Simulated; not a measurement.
The cell below is in an arbitrary setting: basis, origin, orientation and order of atoms are not standard.

```cif
data_Mg2O2
_chemical_formula_sum 'Mg2 O2'
_space_group_name_H-M_alt 'P 1'
_space_group_IT_number 1
_cell_length_a 5.64905
_cell_length_b 5.64905
_cell_length_c 5.64905
_cell_angle_alpha 146.443
_cell_angle_beta 33.557
_cell_angle_gamma 146.443
loop_
_space_group_symop_operation_xyz
  'x, y, z'
loop_
_atom_site_label
_atom_site_type_symbol
_atom_site_fract_x
_atom_site_fract_y
_atom_site_fract_z
_atom_site_occupancy
Mg1 Mg 0.53998 0.98419 0.42714 1
Mg2 Mg 0.03998 0.48419 0.92714 1
O1 O 0.16498 0.35919 0.05214 1
O2 O 0.66498 0.85919 0.55214 1
```

What is the symmetry of this crystal? Give space group, standard cell and sites.

Cubic, point group -43m, Pearson symbol cF8, zinc blende structure; the primitive cell holds 2 atoms. Sites, in one of the equivalent choices of origin:

Space group F-43m (No. 216); a = 4.612 Å, b = 4.612 Å, c = 4.612 Å, α = 90.00°, β = 90.00°, γ = 90.00°

```csv
atom,site,symmetry,x,y,z
O,4d,-43m,0.7500,0.7500,0.7500
Mg,4a,-43m,0.0000,0.0000,0.0000
```

Cell and atoms are relaxed ones (PBE, not spin-polarised, no dispersion term). This is a model phase: the elements were set into a structure type, and it need not exist. Worked out with spglib and pymatgen to 0.01 Å.
